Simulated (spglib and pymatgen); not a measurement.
Simulated powder pattern, Co Kα, λ = 1.79026 Å (kinematic, ideal powder, no thermal factors, no anomalous dispersion; the 14 strongest lines at most, above 1 %, up to 2θ = 90°):

```tsv
2θ (°)	I/Imax (%)
20.50	31
23.71	2.9
33.78	100
39.84	18
41.69	28
48.53	52
53.21	8.2
60.43	40
64.53	5.7
71.06	31
74.86	5.7
81.04	18
84.70	2.2
85.91	8.1
```

Problem. To which candidate does the pattern belong?
A. Rb2LiTlF6, Fm-3m (No. 225), a = b = c = 8.6913 Å, α = β = γ = 90.00°
B. Rb2LiScF6, Fm-3m (No. 225), a = b = c = 8.4671 Å, α = β = γ = 90.00°
C. Rb2LiYF6, Fm-3m (No. 225), a = b = c = 8.7133 Å, α = β = γ = 90.00°
D. Rb2LiRhF6, Fm-3m (No. 225), a = b = c = 8.3925 Å, α = β = γ = 90.00°

Solution. C, Rb2LiYF6, Fm-3m (No. 225), a = b = c = 8.7133 Å, α = β = γ = 90.00°

Other candidates: Rb2LiScF6, DFT-relaxed, Materials Project mp-1113703; Rb2LiTlF6, DFT-relaxed, Materials Project mp-1113693; Rb2LiRhF6, DFT-relaxed, Materials Project mp-1113707.

Coordinates from mp-1110649 of the Materials Project (computed, not measured). (spglib and pymatgen; tolerance 0.01 Å.)
